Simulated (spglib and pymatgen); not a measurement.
Space group C2/c (No. 15); a = 18.920 Å, b = 6.797 Å, c = 6.622 Å, α = γ = 90.00°, β = 93.92°

| atom | site | symmetry | x | y | z |
|---|---|---|---|---|---|
| Na | 8f | 1 | 0.2984 | 0.1005 | 0.2995 |
| Sr | 4e | 2 | 0.0000 | 0.2254 | 0.7500 |
| Sn | 8f | 1 | 0.0784 | 0.2909 | 0.2718 |
| Sn | 8f | 1 | 0.1535 | 0.0174 | 0.0152 |

Which reflections appear in the electron diffraction pattern down [011]?

one of each Friedel pair, out to 0.46 1/Å (kinematic intensities, thin crystal, no double diffraction; above 0.5 % of the strongest):

```tsv
hkl	g (1/Å)	d (Å)	I (%)
200	0.106	9.438	14
400	0.212	4.719	16
1 1 -1	0.215	4.649	6.4
1 -1 1	0.220	4.543	4.5
3 1 -1	0.258	3.877	1.1
3 -1 1	0.270	3.699	3.7
600	0.318	3.146	5.4
5 1 -1	0.331	3.026	41
5 -1 1	0.347	2.884	69
7 1 -1	0.418	2.395	35
0 2 -2	0.422	2.369	100
800	0.424	2.359	2.8
2 2 -2	0.430	2.325	20
7 -1 1	0.436	2.296	26
2 -2 2	0.440	2.271	0.6
4 2 -2	0.463	2.160	7.7
```

Coordinates from mp-1104604 of the Materials Project (computed, not measured). Analysis: spglib and pymatgen, 0.01 Å.
